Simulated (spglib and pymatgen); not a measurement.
**Ho$_{3}$InS$_{6}$ in P2₁2₁2**

Space group P2₁2₁2 (No. 18); a = 13.3957 Å, b = 16.5479 Å, c = 3.8580 Å, α = β = γ = 90.00°

```
atom  site  symmetry       x       y       z
----  ----  --------  ------  ------  ------
Ho      4c         1  0.0363  0.7768  0.2541
Ho      4c         1  0.2534  0.1108  0.7366
Ho      4c         1  0.1904  0.3561  0.2529
In      2b       ..2  0.5000  0.0000  0.2484
In      2a       ..2  0.0000  0.0000  0.6028
S       4c         1  0.1036  0.0938  0.2301
S       4c         1  0.6930  0.0194  0.2464
S       4c         1  0.3919  0.3846  0.2476
S       4c         1  0.3209  0.2171  0.2410
S       4c         1  0.6152  0.2439  0.2488
S       4c         1  0.0207  0.6063  0.2529
```

Question: Generate every atomic position in the conventional cell.

Answer: 40 atoms, in fractional coordinates:

```
atom       x       y       z
----  ------  ------  ------
Ho    0.0363  0.7768  0.2541
Ho    0.4637  0.2768  0.7459
Ho    0.5363  0.7232  0.7459
Ho    0.9637  0.2232  0.2541
Ho    0.2466  0.6108  0.2634
Ho    0.2534  0.1108  0.7366
Ho    0.7466  0.8892  0.7366
Ho    0.7534  0.3892  0.2634
Ho    0.1904  0.3561  0.2529
Ho    0.3096  0.8561  0.7471
Ho    0.6904  0.1439  0.7471
Ho    0.8096  0.6439  0.2529
In    0.0000  0.5000  0.7516
In    0.5000  0.0000  0.2484
In    0.0000  0.0000  0.6028
In    0.5000  0.5000  0.3972
S     0.1036  0.0938  0.2301
S     0.3964  0.5938  0.7699
S     0.6036  0.4062  0.7699
S     0.8964  0.9062  0.2301
S     0.1930  0.4806  0.7536
S     0.3070  0.9806  0.2464
S     0.6930  0.0194  0.2464
S     0.8070  0.5194  0.7536
S     0.1081  0.8846  0.7524
S     0.3919  0.3846  0.2476
S     0.6081  0.6154  0.2476
S     0.8919  0.1154  0.7524
S     0.1791  0.7171  0.7590
S     0.3209  0.2171  0.2410
S     0.6791  0.7829  0.2410
S     0.8209  0.2829  0.7590
S     0.1152  0.2561  0.7512
S     0.3848  0.7561  0.2488
S     0.6152  0.2439  0.2488
S     0.8848  0.7439  0.7512
S     0.0207  0.6063  0.2529
S     0.4793  0.1063  0.7471
S     0.5207  0.8937  0.7471
S     0.9793  0.3937  0.2529
```

Structure: Materials Project mp-1203491, relaxed with DFT. (spglib and pymatgen; tolerance 0.01 Å.)
